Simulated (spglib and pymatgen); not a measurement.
Space group R-3c, hexagonal axes (No. 167); a = b = 5.116 Å, c = 13.157 Å, α = β = 90.00°, γ = 120.00°

```
atom  site  symmetry       x       y       z
----  ----  --------  ------  ------  ------
Li      6a        32  0.0000  0.0000  0.2500
Os      6b       -3.  0.0000  0.0000  0.0000
O      18e        .2  0.3721  0.3721  0.2500
```

**Question.** Generate every atomic position in the conventional cell.

**Answer.** 30 atoms, in fractional coordinates:

| atom | x | y | z |
|---|---|---|---|
| Li | 0.0000 | 0.0000 | 0.2500 |
| Li | 0.0000 | 0.0000 | 0.7500 |
| Li | 0.3333 | 0.6667 | 0.4167 |
| Li | 0.3333 | 0.6667 | 0.9167 |
| Li | 0.6667 | 0.3333 | 0.0833 |
| Li | 0.6667 | 0.3333 | 0.5833 |
| Os | 0.0000 | 0.0000 | 0.0000 |
| Os | 0.0000 | 0.0000 | 0.5000 |
| Os | 0.3333 | 0.6667 | 0.1667 |
| Os | 0.3333 | 0.6667 | 0.6667 |
| Os | 0.6667 | 0.3333 | 0.3333 |
| Os | 0.6667 | 0.3333 | 0.8333 |
| O | 0.0000 | 0.3721 | 0.7500 |
| O | 0.0000 | 0.6279 | 0.2500 |
| O | 0.0388 | 0.3333 | 0.0833 |
| O | 0.0388 | 0.7054 | 0.5833 |
| O | 0.2946 | 0.3333 | 0.5833 |
| O | 0.2946 | 0.9612 | 0.0833 |
| O | 0.3333 | 0.0388 | 0.4167 |
| O | 0.3333 | 0.2946 | 0.9167 |
| O | 0.3721 | 0.0000 | 0.7500 |
| O | 0.3721 | 0.3721 | 0.2500 |
| O | 0.6279 | 0.0000 | 0.2500 |
| O | 0.6279 | 0.6279 | 0.7500 |
| O | 0.6667 | 0.7054 | 0.0833 |
| O | 0.6667 | 0.9612 | 0.5833 |
| O | 0.7054 | 0.0388 | 0.9167 |
| O | 0.7054 | 0.6667 | 0.4167 |
| O | 0.9612 | 0.2946 | 0.4167 |
| O | 0.9612 | 0.6667 | 0.9167 |

Coordinates from mp-1078188 of the Materials Project (computed, not measured). Analysis: spglib and pymatgen, 0.01 Å.
